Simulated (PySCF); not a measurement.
Gas-phase reaction: i-Si4H10 + 2 SiHF3 ⇌ 6 SiHF + 3 H2

Computed with PySCF and rigid-rotor harmonic-oscillator thermochemistry at 1 bar. † marks an energy on the PBE0/def2-TZVP geometry and frequencies. CCSD(T) freezes the core. All species are closed-shell singlets. B3LYP is the form with VWN-RPA correlation. SiHF: computed as isolated molecules; such fragments, hydroxides, amides, oligomers or adducts are transient or little studied in the gas. CCSD(T) isn't extrapolated to the basis-set limit.

PBE0/def2-SVP† gives ΔH°(298 K) = 1404 kJ.

Question: What do CCSD(T)/def2-SVP†, B3LYP/def2-TZVP†, r2SCAN/def2-TZVP† give?

Answer: CCSD(T)/def2-SVP†: 1277 kJ; B3LYP/def2-TZVP†: 1237 kJ; r2SCAN/def2-TZVP†: 1447 kJ. For scale, ΔH°(298 K) is 1404 kJ at this level, 1277 kJ at ωB97M-V/def2-TZVP†, and runs from 1131 to 1492 kJ over the 17 levels computed.
